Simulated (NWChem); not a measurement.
Species: C2H2BrCl; SMILES C=C(Cl)Br

```xyz
6

C     -1.8136     0.8044     0.0000
C     -0.5030     0.5711     0.0000
Cl     0.6706     1.8299     0.0000
Br     0.2110    -1.1713     0.0000
H     -2.5249    -0.0223     0.0000
H     -2.1849     1.8309     0.0000
```
Atoms are numbered in this order, from 1.

Program: NWChem. Pople sets run with spherical d functions. Geometry: optimised at PBE0/def2-SVP. GIAO values for the isolated, static molecule; σ is the absolute isotropic shielding, δ = σ(reference) − σ with the isolated reference molecule computed at the same levels (13C: tetramethylsilane, 1H: tetramethylsilane). Spin-orbit effects, on the heavy nuclei and on their neighbours, are missing.

For level B3LYP/6-31G*:

| Item | Value |
|---|---|
| δ C1 (ppm) | 116.1 |
| δ C2 (ppm) | 137.2 |
| σ Cl3 (ppm) | 614.5 |
| σ Br4 (ppm) | 1890.1 |
| δ H5 (ppm) | 5.44 |
| δ H6 (ppm) | 5.40 |

Task: What are these values for level Hartree-Fock/6-31G*?

Result: The δ C1 (ppm) is 125.4. The δ C2 (ppm) comes out as 134.2 and the σ Cl3 (ppm) comes out as 730.3. The σ Br4 (ppm) is 2156.3. The δ H5 (ppm) is 5.84 and the δ H6 (ppm) is 5.82.
